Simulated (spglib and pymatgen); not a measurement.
Simulated powder pattern, Cu Kα, λ = 1.54184 Å (kinematic, ideal powder, no thermal factors, no anomalous dispersion; the 14 strongest lines at most, above 1 %, up to 2θ = 90°):

| 2θ (°) | I/Imax (%) |
|---|---|
| 26.57 | 100 |
| 28.97 | 60 |
| 30.33 | 69 |
| 30.77 | 81 |
| 34.12 | 16 |
| 39.72 | 22 |
| 44.08 | 26 |
| 47.52 | 15 |
| 51.35 | 35 |
| 52.21 | 16 |
| 54.44 | 16 |
| 60.82 | 19 |
| 70.66 | 18 |
| 72.78 | 15 |

Task: Pick the candidate that matches the pattern.
A) Sr2AlGa3, P-6m2 (No. 187), a = b = 4.3389 Å, c = 9.6688 Å, α = β = 90.00°, γ = 120.00°
B) Sr4GaSn3, Pmm2 (No. 25), a = 4.5992 Å, b = 4.9866 Å, c = 12.1183 Å, α = β = γ = 90.00°
C) La2Al3Sn, Pmm2 (No. 25), a = 4.4887 Å, b = 4.4948 Å, c = 7.8004 Å, α = β = γ = 90.00°
D) Sr11Al4Sn3, Fm-3m (No. 225), a = b = c = 17.4326 Å, α = β = γ = 90.00°

Result: D, Sr11Al4Sn3, Fm-3m (No. 225), a = b = c = 17.4326 Å, α = β = γ = 90.00°

Other candidates: Sr2AlGa3, DFT-relaxed, Materials Project mp-1218855; La2Al3Sn, DFT-relaxed, Materials Project mp-1223225; Sr4GaSn3, DFT-relaxed, Materials Project mp-1218328.

Coordinates from mp-571154 of the Materials Project (computed, not measured). Worked out with spglib and pymatgen to 0.01 Å.
